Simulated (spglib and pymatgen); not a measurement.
## CeMgGa in P-62m

Space group P-62m (No. 189); a = 7.479 Å, b = 7.479 Å, c = 4.533 Å, α = 90.00°, β = 90.00°, γ = 120.00°

| atom | site | symmetry | x | y | z |
|---|---|---|---|---|---|
| Ce | 3f | m2m | 0.0000 | 0.4239 | 0.0000 |
| Mg | 3g | m2m | 0.2424 | 0.2424 | 0.5000 |
| Ga | 2d | -6.. | 0.3333 | 0.6667 | 0.5000 |
| Ga | 1a | -62m | 0.0000 | 0.0000 | 0.0000 |

Question: List all atoms of the conventional cell.

Answer: 9 atoms, in fractional coordinates:

```tsv
atom	x	y	z
Ce	0.0000	0.4239	0.0000
Ce	0.4239	0.0000	0.0000
Ce	0.5761	0.5761	0.0000
Mg	0.0000	0.7576	0.5000
Mg	0.2424	0.2424	0.5000
Mg	0.7576	0.0000	0.5000
Ga	0.3333	0.6667	0.5000
Ga	0.6667	0.3333	0.5000
Ga	0.0000	0.0000	0.0000
```

Coordinates from mp-21375 of the Materials Project (computed, not measured). By spglib and pymatgen, symprec 0.01 Å.
